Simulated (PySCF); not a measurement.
Gas-phase reaction: 3 BHF₂ + 2 N₂H₂ ⇌ 2 BF₃.NH₃ + N₂ + BH

Energies from PySCF, thermal terms from the rigid-rotor harmonic-oscillator model, ideal gas at 1 bar. † marks an energy on the PBE0/def2-TZVP geometry and frequencies. All species are closed-shell singlets. Adducts (BF₃.NH₃) have no counterpoise correction, and HF, PBE, BLYP, B3LYP and PBE0 lack dispersion. BF₃.NH₃: computed as isolated molecules; such fragments, hydroxides, amides, oligomers or adducts are transient or little studied in the gas.

HF/def2-TZVP† gives ΔH°(298 K) = -285 kJ.

Problem. What do PBE0/def2-SVP†, ωB97M-V/def2-TZVP†, ωB97X-V/def2-TZVP† give?

Solution. PBE0/def2-SVP†: -248 kJ; ωB97M-V/def2-TZVP†: -262 kJ; ωB97X-V/def2-TZVP†: -250 kJ. For scale, ΔH°(298 K) is -285 kJ at this level, -262 kJ at ωB97M-V/def2-TZVP†, and runs from -299 to 67 kJ over the 20 levels computed.
